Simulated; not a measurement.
Potential energy curve for HF, singlet.

Computed with: NEVPT4(SD) = FIC NEVPT4(SD) on CASSCF(8,5)/cc-pVTZ, frozen core run with an electronic-structure code; NEVPT2 = unnamed code with SC NEVPT2 on CASSCF(8,5)/cc-pVTZ, frozen core; MRCISD+Q = unnamed code with FIC MRCISD+Q on CASSCF(8,5)/cc-pVTZ, frozen core.

Energies relative to the lowest point of each curve near equilibrium, in kJ/mol:

| R / Å | NEVPT4(SD) | NEVPT2 |
|---|---|---|
| 0.86 | 11.1 | 12.3 |
| 0.89 | 2.3 | 2.8 |
| 0.92 | 0.0 | 0.0 |
| 0.95 | 3.0 | 2.6 |
| 1.02 | 24.8 | 24.0 |
| 1.24 | 155.6 | 156.9 |
| 1.39 | 253.9 | 258.3 |
| 1.64 | 391.1 | 401.0 |
| 1.86 | 472.9 | 486.6 |
| 2.03 | 512.9 | 528.3 |
| 2.76 | 566.7 | 584.0 |
| 3.22 | 570.7 | 587.8 |

**Question.** Predict the corresponding MRCISD+Q column.

**Answer.** 0.86: 10.9; 0.89: 2.2; 0.92: 0.0; 0.95: 3.1; 1.02: 25.1; 1.24: 156.3; 1.39: 254.5; 1.64: 391.1; 1.86: 472.1; 2.03: 511.5; 2.76: 564.3; 3.22: 568.3 (kJ/mol).
